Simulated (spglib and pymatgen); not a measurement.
Space group Pmna (No. 53); a = 5.2425 Å, b = 4.2431 Å, c = 4.2529 Å, α = 90.00°, β = 90.00°, γ = 90.00°

```tsv
atom	site	symmetry	x	y	z
Cu	2b	2/m..	0.0000	0.0000	0.5000
Pt	2d	2/m..	0.5000	0.5000	0.5000
O	4g	.2.	0.2500	0.7645	0.2500
```

**Question.** Expand the sites to the full conventional cell.

**Answer.** 8 atoms, in fractional coordinates:

| atom | x | y | z |
|---|---|---|---|
| Cu | 0.0000 | 0.0000 | 0.5000 |
| Cu | 0.5000 | 0.0000 | 0.0000 |
| Pt | 0.0000 | 0.5000 | 0.0000 |
| Pt | 0.5000 | 0.5000 | 0.5000 |
| O | 0.2500 | 0.2355 | 0.7500 |
| O | 0.2500 | 0.7645 | 0.2500 |
| O | 0.7500 | 0.2355 | 0.7500 |
| O | 0.7500 | 0.7645 | 0.2500 |

The structure is the DFT-relaxed one (GGA, GGA+U or r2SCAN) of Materials Project entry mp-997098. By spglib and pymatgen, symprec 0.01 Å.
